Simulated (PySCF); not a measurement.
Gas-phase reaction: 2 WO₂F₂ + 4 F + H₂ = 2 WOF₄ + H₂O₂

Method: PySCF energies (xtb for GFN2) plus ideal-gas RRHO corrections (1 bar). S°(298 K) at PBE0/def2-TZVP differs from the NASA 1993 table for H₂O₂ (-8 J/mol/K); whether the harmonic model or the table's entry is off was not settled. † marks an energy on the PBE0/def2-TZVP geometry and frequencies; other levels use their own. MP2 and CCSD(T) freeze the core. Open shells (unrestricted): F (multiplicity 2, electronic degeneracy 6); the rest are closed-shell singlets. GFN2 has no spin-polarisation term. Spin-orbit splitting is ignored; it lowers the true energy and changes the entropy of F. B3LYP is the form with VWN-RPA correlation. W: scalar-relativistic def2 core potential, no spin-orbit coupling. No R ln 2 is added for the mirror-image form of H₂O₂. WO₂F₂: computed as isolated molecules; such fragments, hydroxides, amides, oligomers or adducts are transient or little studied in the gas. MP2 isn't extrapolated to the basis-set limit; its ΔH°(298 K) is -1196.1 kJ in def2-SVP and -1264.1 kJ in def2-TZVPP. CCSD(T) isn't extrapolated to the basis-set limit; its ΔH°(298 K) is -1170.7 kJ in def2-SVP and -1230.8 kJ in def2-TZVPP. The harmonic model lacks anharmonicity and excited electronic states, which grow with temperature; levels with a mode under 35 cm⁻¹ are left out. Internal rotation in H₂O₂ is treated as a harmonic vibration of one conformer, which makes the entropy rough. Soft modes under 120 cm⁻¹ make the harmonic entropy rough for WOF₄. Warning, large T1 diagnostic: WO₂F₂, WOF₄ (CCSD(T)/def2-SVP†). Warning, point group unlike the PBE0 one: H₂O₂, WO₂F₂ (GFN2-xTB).

```
level               ΔE electronic, kJ  ΔH°(298 K), kJ  ΔS°(298 K), J/K  ΔG°(600 K), kJ
------------------  -----------------  --------------  ---------------  --------------
B3LYP/def2-TZVP†                -1290           -1252             -506            -945
BLYP/def2-TZVP†                 -1328           -1290             -506            -983
CCSD(T)/def2-SVP†               -1209           -1171             -506            -865
GFN2-xTB                        -1928           -1892             -511           -1584
MP2/def2-SVP†                   -1234           -1196             -506            -890
PBE0/def2-QZVP†                 -1319           -1281             -506            -975
r2SCAN/def2-TZVP†               -1342           -1304             -506            -998
ωB97X-V/def2-TZVP†              -1334           -1296             -506            -990
```
ΔH° is lowest at GFN2-xTB and highest at CCSD(T)/def2-SVP†. No reference value is set beside these.
